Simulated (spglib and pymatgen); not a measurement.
Space group I4/mcm (No. 140); a = b = 7.900 Å, c = 14.088 Å, α = β = γ = 90.00°

```
atom  site  symmetry       x       y       z
----  ----  --------  ------  ------  ------
Pr      4c     4/m..  0.0000  0.0000  0.0000
Pr     16l       ..m  0.3239  0.1761  0.1453
Si      8h      m.2m  0.1148  0.3852  0.0000
Ge      4a       422  0.0000  0.0000  0.2500
```

Question: Expand the sites to the full conventional cell.

Answer: 32 atoms, in fractional coordinates:

| atom | x | y | z |
|---|---|---|---|
| Pr | 0.0000 | 0.0000 | 0.0000 |
| Pr | 0.0000 | 0.0000 | 0.5000 |
| Pr | 0.5000 | 0.5000 | 0.0000 |
| Pr | 0.5000 | 0.5000 | 0.5000 |
| Pr | 0.1761 | 0.3239 | 0.3547 |
| Pr | 0.1761 | 0.3239 | 0.6453 |
| Pr | 0.1761 | 0.6761 | 0.1453 |
| Pr | 0.1761 | 0.6761 | 0.8547 |
| Pr | 0.3239 | 0.1761 | 0.1453 |
| Pr | 0.3239 | 0.1761 | 0.8547 |
| Pr | 0.3239 | 0.8239 | 0.3547 |
| Pr | 0.3239 | 0.8239 | 0.6453 |
| Pr | 0.6761 | 0.1761 | 0.3547 |
| Pr | 0.6761 | 0.1761 | 0.6453 |
| Pr | 0.6761 | 0.8239 | 0.1453 |
| Pr | 0.6761 | 0.8239 | 0.8547 |
| Pr | 0.8239 | 0.3239 | 0.1453 |
| Pr | 0.8239 | 0.3239 | 0.8547 |
| Pr | 0.8239 | 0.6761 | 0.3547 |
| Pr | 0.8239 | 0.6761 | 0.6453 |
| Si | 0.1148 | 0.3852 | 0.0000 |
| Si | 0.1148 | 0.6148 | 0.5000 |
| Si | 0.3852 | 0.1148 | 0.5000 |
| Si | 0.3852 | 0.8852 | 0.0000 |
| Si | 0.6148 | 0.1148 | 0.0000 |
| Si | 0.6148 | 0.8852 | 0.5000 |
| Si | 0.8852 | 0.3852 | 0.5000 |
| Si | 0.8852 | 0.6148 | 0.0000 |
| Ge | 0.0000 | 0.0000 | 0.2500 |
| Ge | 0.0000 | 0.0000 | 0.7500 |
| Ge | 0.5000 | 0.5000 | 0.2500 |
| Ge | 0.5000 | 0.5000 | 0.7500 |

Coordinates from mp-1188522 of the Materials Project (computed, not measured). By spglib and pymatgen, symprec 0.01 Å.
